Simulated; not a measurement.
# 2H-TaOSe monolayer in a perpendicular field

What dipole does a perpendicular field induce in the 2H-TaOSe monolayer? A positive field points along +c.

Calculated with an electronic-structure code; plane-wave DFT, PBE-D3(BJ), built-in PAW.

## (1) The starting structure

The cell holds 3 atoms: 1 Se, 1 Ta and 1 O. Cell: a = 3.247 Å, b = 3.247 Å, c = 37.382 Å, α = 90.0°, β = 90.0°, γ = 120.0°. Vacuum lies along c.

Coordinates:

```cif
data_structure
_symmetry_space_group_name_H-M 'P 1'
_symmetry_Int_Tables_number 1
_cell_length_a 3.2471
_cell_length_b 3.2471
_cell_length_c 37.3823
_cell_angle_alpha 90.000
_cell_angle_beta 90.000
_cell_angle_gamma 120.000
_cell_volume 341.33
loop_
_atom_site_label
_atom_site_type_symbol
_atom_site_fract_x
_atom_site_fract_y
_atom_site_fract_z
_atom_site_occupancy
Se1 Se 0.33333 0.66667 0.45744 1
Ta2 Ta 0.00000 0.00000 0.51126 1
O3 O 0.33333 0.66667 0.54256 1
```

## (2) Relaxing the slab

The starting cell is a guess, so the in-plane lattice and the atoms are relaxed first, with the slab cut off from its images along the normal.

input.yaml

```yaml
crystal:
  lattice:
    - [3.24706, 0.0, 0.0]
    - [-1.62353, 2.8120364476, 0.0]
    - [0.0, 0.0, 37.3822861524]
  atoms:
    - { symbol: Se, position: [0.3333333333, 0.6666666667, 0.4574359078] }
    - { symbol: Ta, position: [0.0, 0.0, 0.5112574585], spin: 1.0 }
    - { symbol: O, position: [0.3333333333, 0.6666666667, 0.5425640922] }
  periodic: [true, true, false]
magnetization:
  spin_polarized: true
kpoints:
  mp_grid: { grid: [12, 12, 1] }
hamiltonian:
  xc: pbe
  dispersion: d3bj
scf:
  occupations: { method: fermi_dirac, width: 0.05 }
  convergence: { dr2_threshold: 1.0e-09 }
relax:
  f_tol: 0.004
  max_steps: 90
  cell: {}
output:
  write_potential: true
  write_density: true
  volumetric_format: npy
```

Launch:

```
dft run input.yaml --threads 4 --pin off --max-ram 6144MiB --backend cpu --events-out ev --progress --plain --runs-dir out
```

Numbers of over 12 decimals in the logs are rounded to 6 here.

The program printed:

```text
Warning: relax.cell: scf.convergence.dr2_threshold = 1e-9 eV is looser than the 1.72639347293e-10 eV advised for a relaxation that steers and ends on the stress (1e-10 eV for each atom of the cell: 3, times the square of relax.cell.stress_2d_tol = 0.05 N/m over 13.2 Å (the atoms' height at the walk's start and 5 Å past either face), 3.793e-2 GPa, over a crystal's default 0.05). What an SCF threshold leaves in a stress goes as its square root, and in the free energy as the threshold itself, and one threshold admits the most on a small cell: [figures from the program's tests cut] Set scf.convergence.dr2_threshold to 1.72639347293e-10 eV or tighter. [rest of the remark cut]
Engine: dft, x86_64-unknown-linux-gnu
Pseudopotentials: kind: paw
Pseudopotential: Se, paw, valence charge 16, recommended cutoff 420 eV (normal), Se.paw
Pseudopotential: Ta, paw, valence charge 13, recommended cutoff 420 eV (normal), Ta.paw
Pseudopotential: O, paw, valence charge 6, recommended cutoff 420 eV (normal), O.paw
Functional definition: PBE
  parameter kappa = 0.804
  parameter beta = 0.066725
  exchange = pbe_x(kappa = kappa, mu = beta*pi^2/3)
  correlation = pbe_c(beta = beta)
Crystal: 3 atoms, lattice volume = 341.332 Å³
Basis set: ecut = 420 eV, 6821 PW (Γ), exchange–correlation on 48×48×500 points (8 copies of the dense FFT grid, shifted against one another)
Bands: 22, of which v1, the nominal top of the filled ones, is band 18 counted from 1 (17 counted from 0)
Symmetry: 6 space group operations
Space group: P3m1 (ITA 156), of the structure as read, at distance tolerance 7.0e-5 Å
Magnetic group: BNS 156.49 (UNI 1279), of the structure as read, at distance tolerance 7.0e-5 Å
k-points: 19 of 144 (time reversal used)
Non-local potential: Se, projectors of the file, l = 0: 2, l = 1: 2, l = 2: 3, l = 3: 1
Non-local potential: Ta, projectors of the file, l = 0: 3, l = 1: 2, l = 2: 2, l = 3: 1
Non-local potential: O, projectors of the file, l = 0: 2, l = 1: 2, l = 2: 1
PAW form: soft (Blöchl's): semilocal exchange-correlation on the pseudo side does not see the compensation charge
PAW one-centre angular grid: Se, 590 points (default); XC on 64 Gauss nodes
PAW one-centre angular grid: Ta, 590 points (default); XC on 64 Gauss nodes
PAW one-centre angular grid: O, 110 points (default); XC on 64 Gauss nodes
Initial density: superposition of atomic densities (neutral atoms: chi_scale 0, normalization atom)
Starting moments: Σ|m| = 1 μB on 1 of 3 sites
Initial wavefunctions: pseudopotential atomic-orbital guess
Functional: x = pbe(κ = 0.804, μ = 0.219515), c = pbe(β = 0.066725)
SCF iter   1: F=—  HF=-15972.420540 eV  |F-HF|=—  |Δ(HF+E_count)|=         —  Δρ=2.16e-2 (↑2.16e-2 ↓1.98e-2)  dr2=8.02e0  dr2_m=3.00e-2  M=0.865 μB ∫|m|=0.875 μB  β_m=0.30  ethr=3.10e-3  ⟨swp⟩=14.2  Hψ=6190  notcnv=0
Mixer restart at iter 1: flushing history
preconditioner: auto → LDOS  [metal: Δε(μ)=0.077 eV  Ē_g=8.344 eV  σ=0.050 eV  W_gap=0.36  n_scr=22 (ndim 8)  ℏωp=7.8 eV  f_vac=0.813  D(μ)=1.73/eV (n_scr^D=10)]
spin=Collinear: LDOS preconditioning applied to the charge; magnetization (m = ρ↑ − ρ↓) channel mixes plain (no charge-response kernel on spin).
SCF iter   2: F=—  HF=-15971.300266 eV  |F-HF|=—  |Δ(HF+E_count)|=    1.12e0  Δρ=1.25e-2 (↑1.25e-2 ↓1.11e-2)  dr2=2.91e0  dr2_m=1.55e-2  M=0.844 μB ∫|m|=0.860 μB  β_m=0.50  ethr=3.10e-3  ⟨swp⟩=3.0  Hψ=1805  notcnv=0
SCF iter   3: F=—  HF=-15970.761030 eV  |F-HF|=—  |Δ(HF+E_count)|=   5.39e-1  Δρ=2.62e-3 (↑2.29e-3 ↓2.62e-3)  dr2=4.06e-2  dr2_m=3.11e-3  M=0.771 μB ∫|m|=0.797 μB  β_m=0.57  ethr=3.10e-3  ⟨swp⟩=3.8  Hψ=1892  notcnv=0  defer=1
SCF iter   4: F=—  HF=-15970.796411 eV  |F-HF|=—  |Δ(HF+E_count)|=         —  Δρ=1.25e-3 (↑1.25e-3 ↓1.19e-3)  dr2=1.49e-2  dr2_m=2.23e-3  M=0.742 μB ∫|m|=0.757 μB  β_m=0.57  ethr=1.16e-4  ⟨swp⟩=3.3  Hψ=2293  notcnv=0
SCF iter   5: F=—  HF=-15970.800168 eV  |F-HF|=—  |Δ(HF+E_count)|=   3.76e-3  Δρ=5.72e-4 (↑5.72e-4 ↓5.63e-4)  dr2=9.72e-4  dr2_m=6.82e-4  M=0.742 μB ∫|m|=0.756 μB  β_m=0.73  ethr=4.25e-5  ⟨swp⟩=3.2  Hψ=1428  notcnv=0
SCF iter   6: F=—  HF=-15970.801642 eV  |F-HF|=—  |Δ(HF+E_count)|=   1.47e-3  Δρ=2.59e-4 (↑2.59e-4 ↓1.99e-4)  dr2=1.84e-3  dr2_m=1.17e-4  M=0.743 μB ∫|m|=0.755 μB  β_m=0.73  ethr=2.78e-6  ⟨swp⟩=3.8  Hψ=1872  notcnv=0
SCF iter   7: F=—  HF=-15970.801637 eV  |F-HF|=—  |Δ(HF+E_count)|=   4.29e-6  Δρ=9.08e-5 (↑7.38e-5 ↓9.08e-5)  dr2=2.38e-5  dr2_m=1.66e-5  M=0.744 μB ∫|m|=0.756 μB  β_m=0.84  ethr=2.78e-6  ⟨swp⟩=2.8  Hψ=1204  notcnv=0
SCF iter   8: F=—  HF=-15970.801694 eV  |F-HF|=—  |Δ(HF+E_count)|=   5.71e-5  Δρ=2.28e-5 (↑2.28e-5 ↓1.80e-5)  dr2=6.32e-6  dr2_m=7.18e-7  M=0.745 μB ∫|m|=0.756 μB  β_m=0.77  ethr=6.81e-8  ⟨swp⟩=3.8  Hψ=1941  notcnv=0
SCF iter   9: F=—  HF=-15970.801696 eV  |F-HF|=—  |Δ(HF+E_count)|=   1.36e-6  Δρ=6.51e-6 (↑6.51e-6 ↓4.81e-6)  dr2=8.96e-8  dr2_m=7.56e-8  M=0.745 μB ∫|m|=0.756 μB  β_m=0.87  ethr=1.80e-8  ⟨swp⟩=3.5  Hψ=1743  notcnv=0
SCF iter  10: F=—  HF=-15970.801696 eV  |F-HF|=—  |Δ(HF+E_count)|=   5.54e-7  Δρ=1.78e-6 (↑1.21e-6 ↓1.78e-6)  dr2=3.17e-8  dr2_m=4.16e-9  M=0.745 μB ∫|m|=0.757 μB  β_m=0.82  ethr=2.56e-10  ⟨swp⟩=3.6  Hψ=1929  notcnv=0
SCF iter  11: F=—  HF=-15970.801696 eV  |F-HF|=—  |Δ(HF+E_count)|=   4.06e-8  Δρ=6.81e-7 (↑6.81e-7 ↓5.56e-7)  dr2=1.01e-9  dr2_m=8.78e-10  M=0.745 μB ∫|m|=0.757 μB  β_m=0.80  ethr=9.06e-11  ⟨swp⟩=3.0  Hψ=1727  notcnv=0
SCF iter  12: F=-15970.801696 eV  HF=-15970.801696 eV  |F-HF|=6.86e-9  |Δ(HF+E_count)|=   2.09e-8  Δρ=3.08e-7 (↑1.71e-7 ↓3.08e-7)  dr2=8.38e-10  dr2_m=1.50e-10  M=0.745 μB ∫|m|=0.757 μB  ethr=2.86e-12  ⟨swp⟩=9.3  Hψ=6808  notcnv=0
SCF 1 converged in 12 iterations: F = -15970.801696 eV  dr2 = 8.38e-10
  greatest PAW one-centre occupation: 1.000 electrons in one spin orbital (limit 2), on the Se atom at site 0 (counted from 0), in its partial waves of l = 2
relax step   1: F+E_penalty+E_count = -15970.80169637 eV  Δ(F+E_penalty+E_count) = +0.000e0 eV  max|allowed force component| = 2.783e0 eV/Å  Δτ_max = 0.0000 Å  P = -7.330 N/m  Ω = 341.332 Å³  fix = [c, alpha, beta]  reactions: c -0.000 N/m  (12 SCF iters, accepted)
Crystal: 3 atoms, lattice volume = 338.211 Å³
Basis set: ecut = 420 eV, 6725 PW (Γ), exchange–correlation on 48×48×500 points (8 copies of the dense FFT grid, shifted against one another)
Initial density: handed on by an earlier stage of this run
Starting moments: Σ|m| = 1 μB on 1 of 3 sites; this step starts from the density that it was given
Initial wavefunctions: those handed on with the density
[...]
SCF iter   9: F=-15971.378438 eV  HF=-15971.378438 eV  |F-HF|=1.92e-8  |Δ(HF+E_count)|=   2.47e-8  Δρ=2.11e-7 (↑2.11e-7 ↓1.84e-7)  dr2=1.77e-10  dr2_m=6.10e-11  M=0.617 μB ∫|m|=0.625 μB  ethr=2.86e-12  ⟨swp⟩=10.4  Hψ=7012  notcnv=0
SCF 3 converged in 9 iterations: F = -15971.378438 eV  dr2 = 1.77e-10
relax step   3: F+E_penalty+E_count = -15971.37843774 eV  Δ(F+E_penalty+E_count) = -4.048e-2 eV  max|allowed force component| = 8.346e-2 eV/Å  Δτ_max = 0.0243 Å  P = +0.009 N/m  Ω = 329.911 Å³  energy of the carried Pulay correction = +2.870e-3 eV  fix = [c, alpha, beta]  reactions: c +0.000 N/m  (9 SCF iters, accepted)
[...]
relax step   4: F+E_penalty+E_count = -15971.37857418 eV  Δ(F+E_penalty+E_count) = -1.364e-4 eV  max|allowed force component| = 1.621e-2 eV/Å  Δτ_max = 0.0051 Å  P = +0.001 N/m  Ω = 330.353 Å³  energy of the carried Pulay correction = +2.757e-3 eV  fix = [c, alpha, beta]  reactions: c +0.000 N/m  (8 SCF iters, accepted)
[...]
relax step   5: F+E_penalty+E_count = -15971.37860205 eV  Δ(F+E_penalty+E_count) = -2.787e-5 eV  max|allowed force component| = 5.985e-4 eV/Å  Δτ_max = 0.0009 Å  P = -0.001 N/m  Ω = 330.285 Å³  energy of the carried Pulay correction = +2.774e-3 eV  fix = [c, alpha, beta]  reactions: c -0.000 N/m  (6 SCF iters, accepted)
[...]
relax step   6: F+E_penalty+E_count = -15971.37636578 eV  Δ(F+E_penalty+E_count) = +2.236e-3 eV  max|allowed force component| = 5.856e-4 eV/Å  Δτ_max = 0.0000 Å  P = -0.055 N/m  Ω = 330.285 Å³  fix = [c, alpha, beta]  reactions: c -0.000 N/m  stress off target by 5.48e-2 N/m on what of the cell is left free  SCF on the basis re-selected at this cell (its energy is not comparable with the rows above)  (6 SCF iters)
[...]
relax step   7: F+E_penalty+E_count = -15971.37642264 eV  Δ(F+E_penalty+E_count) = -5.687e-5 eV  max|allowed force component| = 1.471e-3 eV/Å  Δτ_max = 0.0003 Å  P = +0.007 N/m  Ω = 330.093 Å³  energy of the carried Pulay correction = +4.923e-5 eV  fix = [c, alpha, beta]  reactions: c +0.000 N/m  (7 SCF iters, accepted)
iter 1 solved again at ethr=1.15e-7 eV; its pass at ethr=3.10e-3 eV (dr2=4.01e-5 eV) is discarded
SCF iter   1: F=—  HF=-15971.376480 eV  |F-HF|=—  |Δ(HF+E_count)|=         —  Δρ=8.25e-7 (↑8.25e-7 ↓8.05e-7)  dr2=2.50e-9  dr2_m=1.82e-11  M=0.611 μB ∫|m|=0.619 μB  β_m=0.65  ethr=1.15e-7  ⟨swp⟩=7.2  Hψ=10656  notcnv=0
eigensolver tolerance schedule: the retry pair's looser diagonalisation over-reported the residual by 16068.54 of it (diagonalisation noise at 1.46 of the residual, at the tolerance the schedule requests for it); recorded, not acted on — ethr = c·dr2/N_el stays at c = 1.0e-1
preconditioner: auto → LDOS  [metal: Δε(μ)=0.058 eV  Ē_g=10.091 eV  σ=0.050 eV  W_gap=0.27  n_scr=18 (ndim 8)  ℏωp=8.4 eV  f_vac=0.829  D(μ)=1.87/eV (n_scr^D=12)]
spin=Collinear: LDOS preconditioning applied to the charge; magnetization (m = ρ↑ − ρ↓) channel mixes plain (no charge-response kernel on spin).
SCF iter   2: F=—  HF=-15971.376367 eV  |F-HF|=—  |Δ(HF+E_count)|=   1.13e-4  Δρ=3.66e-7 (↑3.66e-7 ↓3.66e-7)  dr2=1.99e-9  dr2_m=7.67e-12  M=0.611 μB ∫|m|=0.619 μB  β_m=0.41  ethr=7.13e-12  ⟨swp⟩=6.2  Hψ=3259  notcnv=0
SCF iter   3: F=—  HF=-15971.376367 eV  |F-HF|=—  |Δ(HF+E_count)|=   3.02e-9  Δρ=2.56e-7 (↑2.56e-7 ↓2.55e-7)  dr2=2.91e-10  dr2_m=3.88e-12  M=0.611 μB ∫|m|=0.619 μB  β_m=0.70  ethr=5.69e-12  ⟨swp⟩=2.8  Hψ=1205  notcnv=0
SCF iter   4: F=-15971.376367 eV  HF=-15971.376367 eV  |F-HF|=6.42e-10  |Δ(HF+E_count)|=  2.91e-11  Δρ=5.40e-8 (↑5.33e-8 ↓5.40e-8)  dr2=5.38e-11  dr2_m=2.09e-13  M=0.611 μB ∫|m|=0.619 μB  ethr=1.00e-12  ⟨swp⟩=12.7  Hψ=7076  notcnv=0
SCF 8 converged in 4 iterations: F = -15971.376367 eV  dr2 = 5.38e-11
relax step   8: F+E_penalty+E_count = -15971.37636705 eV  Δ(F+E_penalty+E_count) = +5.559e-5 eV  max|allowed force component| = 1.471e-3 eV/Å  Δτ_max = 0.0000 Å  P = +0.007 N/m  Ω = 330.093 Å³  fix = [c, alpha, beta]  reactions: c +0.000 N/m  stress off target by 6.77e-3 N/m on what of the cell is left free  SCF on the basis re-selected at this cell (its energy is not comparable with the rows above)  (4 SCF iters)
basis re-selected at this cell: Δ(F+E_penalty+E_count) = +5.559e-5 eV, ΔP = -0.001 N/m vs the last step (what re-selecting the basis moved, of the pressure what is left beyond the Pulay correction that the steps carried, after the strain that the cell walked since its last selection, with what the two solves' SCF thresholds leave and, on support functions, any second-order correction that the steps lacked; it is no m [...]
WARN: The output density's exchange-correlation potential varies sharply where the density is thin. Do not read a vacuum level from v_tot or v_xc, or from such a field of the output density. On a cell that repeats whose density bears no net charge and no dipole along the vacuum's axis use v_es (v_loc + v_h of the components); under efield.dipole_correction with no amplitude use v_es + v_field, which holds any externa [...]
SCF converged after 4 iterations
Magnetization: 0.6112 μB (17.8056 up, 17.1944 down)
Absolute magnetization: 0.6192 μB (∫|ρ↑−ρ↓|, with the PAW one-centre terms)
Spin contamination: 0.0023 ħ² per cell (⟨S²⟩ above its minimum at these occupations)
Per-site moments (μB) at R_I (Å): [(0.016454, 1.066647), (0.184964, 0.871080), (0.069051, 0.871080)]
Free energy (F): -15971.376367 eV
Harris-Foulkes:  -15971.376367 eV  (|F-HF|=6.42e-10)
Internal energy: -15971.360914 eV  (E = F + TS)
E sigma→0 (E₀):  -15971.368640 eV
Entropy (-TS):   -0.015453 eV (-5.151 meV/atom)
Fermi energy:    -5.200070 eV
--- Per-component energies (eV) ---
  E_band       = -1118.793726
  E_kinetic    = 659.943420
  E_local      = -102872.897231  (includes V_loc(G=0)·N_el)
  E_nonlocal   = -533.763804
  E_hartree    = 50976.991062
  E_xc         = -396.938121
  E_vxc        = -396.975561  (∫ρ·V_xc dr)
  E_paw        = -10465.483661  (= ΣΔE_a)
  E_vpaw       = 70.915081  (= ΣTr[D̂ρ^β])
  E_aug_tail   = 0.002063  (compensation charges beyond the density's cutoff)
  E_ewald      = 46661.478041
  E_disp       = -0.692682  (pairwise vdW)
  E_smearing   = -0.015453  (= −TS)
  E_closure    = -0.000000  (closes the sum)
  Σ components = -15971.376367   (vs F -15971.376367, Δ=0.00e0)
--- Forces (eV/Å), atoms counted from 1 ---
  atom   1  Se     0.00000000    -0.00000000    -0.00146911
  atom   2  Ta     0.00000000    -0.00000000     0.00128175
  atom   3  O      0.00000000    -0.00000000     0.00019201
  max |Σ_I F_I| component: 4.64e-6 eV/Å
--- 2D stress c σ (N/m, compression-positive) ---
        0.006770       0.000000       0.000000
        0.000000       0.006770       0.000000
        0.000000       0.000000       0.000000
  P = ½ c Tr σ = 0.0068 N/m
--- Band table (eV; the first three rows and the last of 38) ---
  k-point 0 ↑: bands = [... 14 lower, -8.3454, -5.9748, -5.9748, -4.3097, -2.0477, -1.7495, -1.7495, -1.7016]
  k-point 1 ↑: bands = [... 14 lower, -8.2467, -6.3824, -6.0742, -4.3607, -2.2389, -2.0463, -1.8738, -1.4584]
  k-point 2 ↑: bands = [... 14 lower, -8.0977, -7.2617, -6.2818, -4.7908, -2.5510, -2.0225, -1.9622, -1.0016]
  k-point 18 ↓: bands = [... 14 lower, -9.7258, -9.0552, -7.3820, -5.0201, -2.7700, -1.4830, -0.2579, -0.1296]
  the weakly bound empty levels are not read free of the cell's end (no_gap_told)
--- Relaxed structure (6 steps of the walk, 6 accepted, 2 SCFs on fresh bases) ---
  F+E_penalty+E_count = -15971.37636705 eV   max|allowed force component| = 1.471e-3 eV/Å   (the final SCF, on the basis selected at the relaxed cell)
  cell:  # Å, volume = 330.0926 Å³
    - [3.193153, -1.994975560943059e-18, 0]
    - [-1.596576, 2.765351, 0]
    - [0, 0, 37.3822861524]
  atoms:
    - { symbol: Se, position: [0.333333, 0.666667, 0.462233] }
    - { symbol: Ta, position: [-2.215048264678824e-19, -3.700743415524893e-17, 0.510738] }
    - { symbol: O, position: [0.333333, 0.666667, 0.538286] }
```

The job ended after 47 s (4 threads of Intel Xeon Platinum 8375C at 2.90GHz (Ice Lake), shared host; peak memory 0.86 GiB; 2.9 min of CPU time).

The steps of the relaxation:

```
step  energy less that of the first step (eV)  largest force component (eV/Å)  volume (Å³)
   1                                   0.0000                          2.7826       341.33
   2                                  -0.5363                          1.0752       338.21
   3                                  -0.5767                          0.0835       329.91
   4                                  -0.5769                          0.0162       330.35
   5                                  -0.5769                          0.0006       330.29
  6*                                  -0.5747                          0.0006       330.29
   7                                  -0.5747                          0.0015       330.09
  8*                                  -0.5747                          0.0015       330.09
```

Relaxation steps marked * repeat the geometry before them on a plane-wave basis chosen anew for their cell, so energy and pressure can jump there.

Forces are held to the 6 operations that the run works with; a distortion that breaks them can't arise in this run.

```csv
cell as run,before,after,change
a (Å),3.247,3.193,-1.7 %
b (Å),3.247,3.193,-1.7 %
```

The atoms that moved most (Å, along periodic axes as changes of fractional coordinates times the final cell, across vacuum about the mean position):

| atom | dx | dy | dz | length |
| --- | --- | --- | --- | --- |
| Se1 | 0.000 | 0.000 | 0.179 | 0.179 |
| O3 | 0.000 | 0.000 | -0.160 | 0.160 |
| Ta2 | 0.000 | 0.000 | -0.019 | 0.019 |

Final coordinates:

```xyz
3
Lattice="3.1932 0.0000 0.0000 -1.5966 2.7654 0.0000 0.0000 0.0000 37.3823" Properties=species:S:1:pos:R:3
Se    0.0000    1.8436   17.2793
Ta    0.0000    0.0000   19.0925
O     0.0000    1.8436   20.1224
```

This step gave:

```
energy at zero smearing : -15971.3686 eV
total moment            : 0.6112 μB
site moments            : 0.01645, 0.1850, 0.06905 μB
```

Site moment by atom:

```
atom  site moment (μB)
 Se1             0.016
 Ta2             0.185
  O3             0.069
```

The lattice constant a goes from 3.247 to 3.193 Å.

(Continued in part 2 of 4.)

[Logs are printed without paths, hosts, clocks, repeated set-up lines and the standing remarks that a program may print on its own settings, such as how far it seeks lower states.]

[Hosts, paths, dates, database ids (printed as entryN), source tags and the programs' standing remarks are cut or masked in the printed files.]

[Maps of the electrostatic potential energy from the program leave out the sawtooth potential of an applied field or a dipole correction, so their vacuum need not be flat; planar profiles and work functions include it.]
